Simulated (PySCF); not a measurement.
Gas-phase reaction: 3 GaCl + F2 ⇌ GaCl3 + 2 GaF

Energies from PySCF (xtb for GFN2), thermal terms from the rigid-rotor harmonic-oscillator model, ideal gas at 1 bar. † marks an energy on the PBE0/def2-TZVP geometry and frequencies; other levels use their own. CCSD(T) freezes the core. 6-31G* has spherical d functions here. All species are closed-shell singlets. Ga: all electrons, no relativistic terms. CCSD(T) isn't extrapolated to the basis-set limit; its ΔH°(298 K) is -712.4 kJ in def2-SVP and -713.5 kJ in def2-TZVPP. The harmonic model lacks anharmonicity and excited electronic states, which grow with temperature; levels with a mode under 35 cm⁻¹ are left out.

| level | ΔE electronic, kJ | ΔH°(298 K), kJ | ΔS°(298 K), J/K | ΔG°(1800 K), kJ |
|---|---|---|---|---|
| BLYP/def2-TZVP† | -629 | -627 | -141 | -386 |
| CCSD(T)/def2-TZVPP† | -716 | -713 | -141 | -473 |
| GFN2-xTB | -778 | -775 | -133 | -550 |
| HF/6-31G* | -708 | -705 | -145 | -457 |
| PBE0/def2-QZVP† | -697 | -695 | -141 | -454 |
| PBE0/def2-SVP† | -687 | -684 | -141 | -443 |
| PBE0/def2-TZVP | -690 | -688 | -141 | -447 |
| r2SCAN/def2-TZVP† | -710 | -708 | -141 | -467 |
| ωB97X-V/def2-TZVP† | -717 | -714 | -141 | -473 |
ΔH° is lowest at GFN2-xTB and highest at BLYP/def2-TZVP†. No reference value is set beside these.
